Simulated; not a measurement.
Step by step: energy of the reaction between neutral defects in Si (diamond, Fd-3m)

Subject: the energy of the reaction between neutral defects in Si (diamond, Fd-3m). Reaction: cell B + cell C → cell A + 64 Si (diamond). A negative value means that the right-hand side lies lower.

A: a supercell of 64 sites of Si (diamond, Fd-3m) with Ni on a Si site (4 Si at 2.26 Å); spin state with PBE: no moments.

B: a supercell of 64 sites of Si (diamond, Fd-3m) with Ni off the lattice sites (10 Si at 2.41–2.73 Å); spin state with PBE: no moments.

C: a supercell of 64 sites of Si (diamond, Fd-3m) with one empty Si site amid 4 Si; spin state with PBE: run without spin.

Method: PAW, neutral cells at 0 K with nuclei at rest, on structures from PBE. The program runs with its default PAW set. Other levels take these structures. The lattices are those relaxed with PBE, so at other levels the solids can be strained, which adds to the spread. Larger cells are relaxed from a start prepared with the learned potential CHGNet till forces fall under 0.03 eV/Å, which some starts already meet. A dispersion term (D3(BJ), or D4 for r2SCAN) was computed beside these levels and is taken off wherever the name lacks it. The PAW files were made for PBE and serve at the other functionals too. Space groups of crystals are read within 0.01 Å. Cell B has symmetry P-43m within 0.02 Å and got no random move, so less symmetric positions, which may lie lower, weren't tried.

Total energies of the cells in eV, at zero smearing width. They compare only within one column; the weights balance every element.

| cell | atoms | weight | r2SCAN | r2SCAN+D4 |
|---|---|---|---|---|
| A: Si:Ni_Si | 64 | +1 | -46104.58655 | -46112.07379 |
| B: Si:Ni_i | 65 | −1 | -46744.45907 | -46752.14416 |
| C: Si:V_Si | 63 | −1 | -40256.91612 | -40264.35503 |
| Si (diamond) | 64 | +1 | -40900.05066 | -40907.53775 |

r2SCAN: (-46104.58655) − (-46744.45907) − (-40256.91612) + (-40900.05066) = -3.262 eV.

r2SCAN+D4: (-46112.07379) − (-46752.14416) − (-40264.35503) + (-40907.53775) = -3.112 eV.

What follows from the r2SCAN value: Per mole of the reaction as written, -3.262 eV × 96.485 = -314.7 kJ.
